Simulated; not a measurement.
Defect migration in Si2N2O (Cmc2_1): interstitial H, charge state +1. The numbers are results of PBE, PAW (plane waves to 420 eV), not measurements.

Settings: 80 host sites, the relaxed PBE lattice, the Γ point alone, smearing 0.01 eV, spin-restricted, no image-charge correction. Energies are static. The charge state is imposed; whether it is stable for some Fermi level was not computed. Sites that were not tried may lie lower.

Barriers: single points on a 2×2×2 k-point mesh shifted by half a step at the bands' geometries.

A. one H atom jumps by itself; the atom moves 1.91 Å along (0.05, 0.32, -0.13) of the unit cell; the moving atom starts with neighbours N at 1.04 Å and ends with N at 1.04; O at 2.13; Si at 2.16 Å; saddle order not checked.
B. one H atom jumps by itself; the atom moves 2.32 Å along (0.05, 0.25, 0.37) of the unit cell; the moving atom starts with neighbours N at 1.04 Å and ends with N at 1.04; O at 2.13; Si at 2.16 Å; saddle order not checked.

Task: Rank these by forward barrier (lowest first), as PBE, PAW gives it.

Result: A (1.55 eV), B (2.05 eV)
